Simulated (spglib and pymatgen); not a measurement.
## Sm(CrB3)2 in Immm

Space group Immm (No. 71); a = 3.080 Å, b = 6.529 Å, c = 8.303 Å, α = β = γ = 90.00°

| atom | site | symmetry | x | y | z |
|---|---|---|---|---|---|
| Sm | 2d | mmm | 0.0000 | 0.5000 | 0.0000 |
| Cr | 4i | mm2 | 0.0000 | 0.0000 | 0.1547 |
| B | 4h | m2m | 0.5000 | 0.1391 | 0.0000 |
| B | 8l | m.. | 0.0000 | 0.2641 | 0.3029 |

### Question
Do the factor-group analysis of the Γ-point phonons.

### Answer
Point group mmm, 9 atoms in the primitive cell, 27 modes. Γ = 4Ag + 2B1g + 2B2g + 4B3g + Au + 5B1u + 5B2u + 4B3u. Acoustic: B1u + B2u + B3u. IR active: 4B1u + 4B2u + 3B3u. Raman active: 4Ag + 2B1g + 2B2g + 4B3g. Silent: Au. (Labels as in phonopy's character tables, standard setting.)

### Question
Can this crystal be polar, piezoelectric or chiral, and how many independent tensor components has it?

### Answer
```
Quantity                                                                               Result
------------------------  -------------------------------------------------------------------
Point group                                                                               mmm
Centre of inversion                                                                       yes
Chiral (Sohncke) group                                                                     no
Spontaneous polarisation                                                            forbidden
Dielectric tensor                                       3 independent; non-zero ε11, ε22, ε33
Piezoelectric tensor                                                                 all zero
Elastic tensor            9 independent; non-zero C11, C12, C13, C22, C23, C33, C44, C55, C66
```

(Cartesian frame: a along x, b in the xy plane; Voigt indices.)

Structure: Materials Project mp-1079198, relaxed with DFT. By spglib and pymatgen, symprec 0.01 Å.
